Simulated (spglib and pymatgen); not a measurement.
Tb(Al₅Ru)₂ structure problem

Space group Cmcm (No. 63); a = 9.024 Å, b = 10.201 Å, c = 9.080 Å, α = β = γ = 90.00°

```tsv
atom	site	symmetry	x	y	z
Tb	4c	m2m	0.0000	0.1266	0.7500
Al	8f	m..	0.0000	0.6233	0.0501
Al	8e	2..	0.2269	0.0000	0.0000
Al	8f	m..	0.0000	0.1583	0.1005
Al	8g	..m	0.2752	0.1353	0.2500
Al	8g	..m	0.1498	0.3691	0.2500
Ru	8d	-1	0.2500	0.2500	0.0000
```

Primitive lattice vectors (Å):
```
 4.5121  -5.1006   0.0000
 4.5121   5.1006   0.0000
 0.0000   0.0000   9.0803
```

Question: Give the reciprocal lattice vectors (with 2π) and the volume of the Brillouin zone.

Answer: rows in 1/Å:
```
 0.6963  -0.6159   0.0000
 0.6963   0.6159   0.0000
 0.0000   0.0000   0.6920
```

Zone volume 0.5935 Å⁻³.

Question: Reduce the Γ-centred 4×4×3 Monkhorst–Pack mesh by symmetry and time reversal: how many points are left?

Answer: 14 of 48.

The structure is the DFT-relaxed one (GGA, GGA+U or r2SCAN) of Materials Project entry mp-1208361. Worked out with spglib and pymatgen to 0.01 Å.
